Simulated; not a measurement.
Dissociation curve of AsH, triplet.

UKS-PBE = unnamed code with unrestricted PBE/aug-cc-pVDZ; UKS-PBE0 = unrestricted PBE0/aug-cc-pVDZ; UCCSD(T) = CCSD(T) on UHF/aug-cc-pVDZ, cores with 3d frozen; NEVPT2 = SC NEVPT2 on CASSCF(6,5)/aug-cc-pVDZ, cores with 3d frozen; NEVPT4(SD) = unnamed code with FIC NEVPT4(SD) on CASSCF(6,5)/aug-cc-pVDZ, cores with 3d frozen; MRCISD+Q = FIC MRCISD+Q on CASSCF(6,5)/aug-cc-pVDZ, cores with 3d frozen; UCCSDT(Q) = CCSDT(Q) on UHF/aug-cc-pVDZ, cores with 3d frozen; FCI = full CI/aug-cc-pVDZ, cores with 3d frozen.

Cost and accuracy over the 23 points of the scan, with FCI as yardstick. Costs are rough ratios of core time on shared cores, each with its mean field (Kohn-Sham runs search longer for lower solutions than correlated ones do); the miss is the largest error against full CI of the curve after the mean shift, in kcal/mol.

```csv
level,relative cost,largest error
UKS-PBE,1,3.8
UKS-PBE0,2,4.1
UCCSD(T),2,1.3
NEVPT2,2,2.0
NEVPT4(SD),3,0.7
MRCISD+Q,3,0.4
UCCSDT(Q),5,0.2
```

Costs within a factor of two of each other count as equal.

The unrestricted determinant behind UKS-PBE is spin-contaminated at 2.52 to 6.19 Å (<S²> up to 3.0, against 2.00 for a pure triplet). The unrestricted determinant behind UKS-PBE0 is spin-contaminated at 2.30 to 6.19 Å (<S²> up to 3.0, against 2.00 for a pure triplet). The unrestricted determinant behind UCCSD(T), UCCSDT(Q) is spin-contaminated at 2.06 to 6.19 Å (<S²> up to 3.0, against 2.00 for a pure triplet).
